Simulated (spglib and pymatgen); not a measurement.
```yaml
crystal:
  lattice:
    - [6.38055, 0.00000, 0.00000]
    - [0.00000, 6.94598, 0.00000]
    - [-1.22646, 0.00000, 11.93645]
  atoms:
    - { symbol: Ba, position: [0.71340, 0.75000, 0.04490] }
    - { symbol: Ba, position: [0.28660, 0.25000, 0.95510] }
    - { symbol: Ba, position: [0.93280, 0.75000, 0.64760] }
    - { symbol: Ba, position: [0.06720, 0.25000, 0.35240] }
    - { symbol: P, position: [0.50600, 0.75000, 0.44720] }
    - { symbol: P, position: [0.49400, 0.25000, 0.55280] }
    - { symbol: P, position: [0.16960, 0.75000, 0.22370] }
    - { symbol: P, position: [0.83040, 0.25000, 0.77630] }
    - { symbol: P, position: [0.17090, 0.75000, 0.40560] }
    - { symbol: P, position: [0.82910, 0.25000, 0.59440] }
    - { symbol: P, position: [0.37340, 0.50780, 0.19730] }
    - { symbol: P, position: [0.62660, 0.49220, 0.80270] }
    - { symbol: P, position: [0.62660, 0.00780, 0.80270] }
    - { symbol: P, position: [0.37340, 0.99220, 0.19730] }
    - { symbol: P, position: [0.63830, 0.58230, 0.31250] }
    - { symbol: P, position: [0.36170, 0.41770, 0.68750] }
    - { symbol: P, position: [0.36170, 0.08230, 0.68750] }
    - { symbol: P, position: [0.63830, 0.91770, 0.31250] }
    - { symbol: Br, position: [0.15400, 0.75000, 0.91420] }
    - { symbol: Br, position: [0.84600, 0.25000, 0.08580] }
```

**Question.** Write the same structure as an XYZ file.

**Answer.** 
```xyz
20
Lattice="6.3806 0.0000 0.0000 0.0000 6.9460 0.0000 -1.2265 0.0000 11.9364" Properties=species:S:1:pos:R:3 pbc="T T T"
Ba     4.4968     5.2095     0.5359
Ba     0.6573     1.7365    11.4005
Ba     5.1575     5.2095     7.7300
Ba    -0.0034     1.7365     4.2064
P      2.6801     5.2095     5.3380
P      2.4740     1.7365     6.5985
P      0.8078     5.2095     2.6702
P      4.3463     1.7365     9.2663
P      0.5930     5.2095     4.8414
P      4.5611     1.7365     7.0950
P      2.1405     3.5272     2.3551
P      3.0136     3.4188     9.5814
P      3.0136     0.0542     9.5814
P      2.1405     6.8918     2.3551
P      3.6894     4.0446     3.7301
P      1.4647     2.9013     8.2063
P      1.4647     0.5717     8.2063
P      3.6894     6.3743     3.7301
Br    -0.1386     5.2095    10.9123
Br     5.2927     1.7365     1.0241
```

The structure is the DFT-relaxed one (GGA, GGA+U or r2SCAN) of Materials Project entry mp-1105535. Analysis: spglib and pymatgen, 0.01 Å.
